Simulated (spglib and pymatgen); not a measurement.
Space group Pnma (No. 62); a = 7.4437 Å, b = 5.7579 Å, c = 11.6003 Å, α = β = γ = 90.00°

```tsv
atom	site	symmetry	x	y	z
Ba	4c	.m.	0.1752	0.7500	0.4157
Ba	4c	.m.	0.0223	0.2500	0.2145
W	4c	.m.	0.1773	0.7500	0.0653
O	8d	1	0.1770	0.0104	0.6145
O	4c	.m.	0.2242	0.2500	0.4098
O	4a	-1	0.0000	0.0000	0.0000
O	4c	.m.	0.0259	0.7500	0.1943
```

Task: What layers does a cut along (100) meet, and what is the surface unit cell?

Result: Surface mesh 5.758 Å × 11.600 Å, angle 90.0°, area 66.79 Å². The stacking repeats (up to a lateral shift) every 7.444 Å. Layers (atoms within 0.1 Å grouped), per mesh:

| layer | height (Å) | atoms | formal charge | gap to next (Å) |
|---|---|---|---|---|
| 1 | 0.01 | Ba O2 W | +4 | 0.35 |
| 2 | 0.36 | O | -2 | 0.38 |
| 3 | 0.75 | O | -2 | 0.35 |
| 4 | 1.10 | W O2 Ba | +4 | 1.14 |
| 5 | 2.24 | O Ba | 0 | 0.18 |
| 6 | 2.42 | O2 | -4 | 0.18 |
| 7 | 2.60 | Ba O | 0 | 1.14 |
| 8 | 3.73 | Ba O2 W | +4 | 0.35 |
| 9 | 4.09 | O | -2 | 0.38 |
| 10 | 4.47 | O | -2 | 0.35 |
| 11 | 4.82 | W O2 Ba | +4 | 1.14 |
| 12 | 5.96 | O Ba | 0 | 0.18 |
| 13 | 6.14 | O2 | -4 | 0.18 |
| 14 | 6.32 | Ba O | 0 | 1.14 |

With formal charges Ba +2, W +6, O -2: the layers are charged, but a repeat unit that starts at layer 10 has no dipole, Tasker type II (non-polar for that cut).

Structure: Materials Project mp-28403, relaxed with DFT. By spglib and pymatgen, symprec 0.01 Å.
